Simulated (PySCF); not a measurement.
Gas-phase reaction: 2 AlCl₃ + 3 H₂ + 2 N ⇌ 2 AlCl₂NH₂ + 2 HCl

Energies from PySCF, thermal terms from the rigid-rotor harmonic-oscillator model, ideal gas at 1 bar. † marks an energy on the PBE0/def2-TZVP geometry and frequencies. MP2 and CCSD(T) freeze the core. Open shells (unrestricted): N (multiplicity 4); the rest are closed-shell singlets. AlCl₂NH₂: computed as isolated molecules; such fragments, hydroxides, amides, oligomers or adducts are transient or little studied in the gas. MP2 isn't extrapolated to the basis-set limit. CCSD(T) isn't extrapolated to the basis-set limit.

BLYP/def2-TZVP† gives ΔH°(298 K) = -948 kJ.

What do CCSD(T)/def2-SVP†, PBE/def2-TZVP†, MP2/def2-TZVPP† give?

CCSD(T)/def2-SVP†: -800 kJ; PBE/def2-TZVP†: -1004 kJ; MP2/def2-TZVPP†: -926 kJ. For scale, ΔH°(298 K) is -948 kJ at this level, -941 kJ at ωB97M-V/def2-TZVP†, and runs from -1603 to -350 kJ over the 20 levels computed.
